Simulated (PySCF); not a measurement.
CH₆O₃Si₂. Atoms are numbered in the order given.

```xyz
12

O      1.7705     0.5550    -1.2535
C      2.0581     0.0087    -0.2050
Si     0.7482    -1.0199     0.8116
Si    -1.2724    -0.0587     0.1041
O     -1.0388     0.2413    -1.5102
O     -1.4051     1.3109     1.0493
H      3.1142     0.0941     0.1715
H      1.1126    -0.9655     2.2569
H      0.9207    -2.4252     0.3305
H     -2.4981    -0.8939     0.2069
H     -0.1163     0.4867    -1.7184
H     -2.1554     1.8944     0.8781
```

The structure is a stationary point at B3LYP-D3(BJ)/def2-SVP. The structure was generated by enumeration, and PubChem lists no compound with its InChIKey, so it may never have been made. Other conformers were not sampled.

Level of theory: HF/pcSseg-1 (PySCF).

GIAO shieldings, no solvent; atoms listed in one row are averaged. δ = σ(ref) − σ: ¹⁷O against H2O (σ = 333.0 ppm); ¹³C against TMS (σ = 192.6 ppm); ²⁹Si against TMS (σ = 393.8 ppm); ¹H against TMS (σ = 31.99 ppm), references at their B3LYP-D3(BJ)/def2-TZVP geometries, non-relativistic.

```
nucleus  atoms  count  δ (ppm)
-------  -----  -----  -------
¹⁷O         O1      1    883.7
¹⁷O         O5      1     60.4
¹⁷O         O6      1     48.1
¹³C         C2      1    254.3
²⁹Si       Si4      1    -16.8
²⁹Si       Si3      1    -74.0
¹H          H7      1    11.96
¹H         H11      1     6.41
¹H         H10      1     4.82
¹H          H8      1     4.06
¹H          H9      1     3.79
¹H         H12      1     2.70
```
